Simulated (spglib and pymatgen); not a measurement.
## La(ReSi)₂ in Imma

Space group Imma (No. 74); a = 4.1553 Å, b = 4.2565 Å, c = 20.9965 Å, α = β = γ = 90.00°

```tsv
atom	site	symmetry	x	y	z
La	4e	mm2	0.0000	0.2500	0.1628
Si	4e	mm2	0.0000	0.2500	0.7213
Si	4e	mm2	0.0000	0.2500	0.6029
Re	4e	mm2	0.0000	0.2500	0.4619
Re	4e	mm2	0.0000	0.7500	0.0354
```

All Si atoms are moved by 0.15 Å along [100], the rest is kept.

Question: What space group results, and how do the sites split?

Answer: Orthorhombic, point group mm2 (order 4, from 8), Pearson symbol oI20. Sites in one of the equivalent settings:

Space group Ima2 (No. 46); a = 4.257 Å, b = 20.997 Å, c = 4.155 Å, α = β = γ = 90.00°

```tsv
atom	site	symmetry	x	y	z
La	4b	m..	0.7500	0.1628	0.0000
Si	4b	m..	0.2500	0.2213	0.4639
Si	4b	m..	0.2500	0.1029	0.4639
Re	4b	m..	0.2500	0.5381	0.0000
Re	4b	m..	0.2500	0.0354	0.0000
```

Coordinates from mp-612861 of the Materials Project (computed, not measured). Analysis: spglib and pymatgen, 0.01 Å.
